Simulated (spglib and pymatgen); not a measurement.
Space group Pm-3m (No. 221); a = 4.9520 Å, b = 4.9520 Å, c = 4.9520 Å, α = 90.00°, β = 90.00°, γ = 90.00°

```
atom  site  symmetry       x       y       z
----  ----  --------  ------  ------  ------
Pm      3c    4/mm.m  0.0000  0.5000  0.5000
Tl      1a      m-3m  0.0000  0.0000  0.0000
```

Expand the sites to the full conventional cell.

4 atoms, in fractional coordinates:

```csv
atom,x,y,z
Pm,0.0000,0.5000,0.5000
Pm,0.5000,0.0000,0.5000
Pm,0.5000,0.5000,0.0000
Tl,0.0000,0.0000,0.0000
```

Structure: Materials Project mp-867199, relaxed with DFT. Worked out with spglib and pymatgen to 0.01 Å.
